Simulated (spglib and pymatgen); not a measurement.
Li2Sn5: a form to analyse

A powder of Li₂Sn₅ is tetragonal.

Simulated powder pattern, Cu Kα, λ = 1.54184 Å (kinematic, ideal powder, no thermal factors, no anomalous dispersion; the 18 strongest lines at most, above 1 %, up to 2θ = 90°):

```csv
2θ (°),I/Imax (%)
19.28,43
24.46,14
27.40,88
28.73,100
31.34,57
34.84,25
35.98,67
39.14,28
40.12,68
43.03,48
46.68,57
49.27,28
56.55,16
63.96,27
64.66,23
68.16,17
71.53,17
71.59,38
```

### Question
Index the lines and give the lattice centring and cell parameters.

### Answer
Centring P, a = 10.292 Å, b = 10.292 Å, c = 3.107 Å, α = 90.00°, β = 90.00°, γ = 90.00°. Lines: 19.28° (210), 24.46° (220), 27.40° (310), 28.73° (001), 31.34° (320), 34.84° (211), 35.98° (410), 39.14° (420), 40.12° (311), 43.03° (321), 46.68° (411), 49.27° (421), 56.55° (620), 63.96° (710)+(550), 64.66° (621), 68.16° (631), 71.53° (412), 71.59° (711)+(551). The structure behind the pattern has space group P4/mbm (No. 127); the lines alone need not fix it.

The structure is the DFT-relaxed one (GGA, GGA+U or r2SCAN) of Materials Project entry mp-7924. Worked out with spglib and pymatgen to 0.01 Å.
